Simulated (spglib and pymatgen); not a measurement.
Space group Pnma (No. 62); a = 5.534 Å, b = 7.715 Å, c = 5.421 Å, α = 90.00°, β = 90.00°, γ = 90.00°

```
atom  site  symmetry       x       y       z
----  ----  --------  ------  ------  ------
Nd      4c       .m.  0.4515  0.2500  0.0112
Cr      4a        -1  0.0000  0.0000  0.0000
O       8d         1  0.2091  0.0444  0.2917
O       4c       .m.  0.0200  0.2500  0.9167
```

**Question.** Describe the stacking of atomic layers parallel to (010) and the surface mesh of an ideal cut.

**Answer.** Surface mesh 5.421 Å × 5.534 Å, angle 90.0°, area 30.00 Å². The stacking repeats (up to a lateral shift) every 7.715 Å. Layers (atoms within 0.1 Å grouped), per mesh:

```
layer  height (Å)   atoms  formal charge  gap to next (Å)
-----  ----------  ------  -------------  ---------------
1            0.00  Nd2 O2             +2             1.59
2            1.59      O2             -4             0.34
3            1.93     Cr2             +6             0.34
4            2.27      O2             -4             1.59
5            3.86  Nd2 O2             +2             1.59
6            5.44      O2             -4             0.34
7            5.79     Cr2             +6             0.34
8            6.13      O2             -4             1.59
```

With formal charges Nd +3, Cr +3, O -2: every repeat unit of whole layers carries a dipole, Tasker type III (polar); the ideal cut needs charge compensation.

The structure is the DFT-relaxed one (GGA, GGA+U or r2SCAN) of Materials Project entry mp-19269. (spglib and pymatgen; tolerance 0.01 Å.)
